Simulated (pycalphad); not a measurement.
**Phase fractions of Al-35.19Sn-1.154Zn (wt.%)**

CALPHAD calculation (pycalphad, COST 507 light-alloy database (1999)), 1 atm. The database dates from 1999; later assessments differ in places, in temperatures and in the compounds included. Phase fractions are per mole of atoms.

```csv
T (°C),liquid,fcc,bct (Sn)
627,1.000,-,-
577,0.267,0.733,-
527,0.170,0.830,-
477,0.145,0.855,-
427,0.132,0.868,-
377,0.124,0.876,-
327,0.120,0.880,-
277,0.117,0.883,-
227,0.115,0.885,-
177,-,0.888,0.112
127,-,0.889,0.111
77,-,0.889,0.111
```
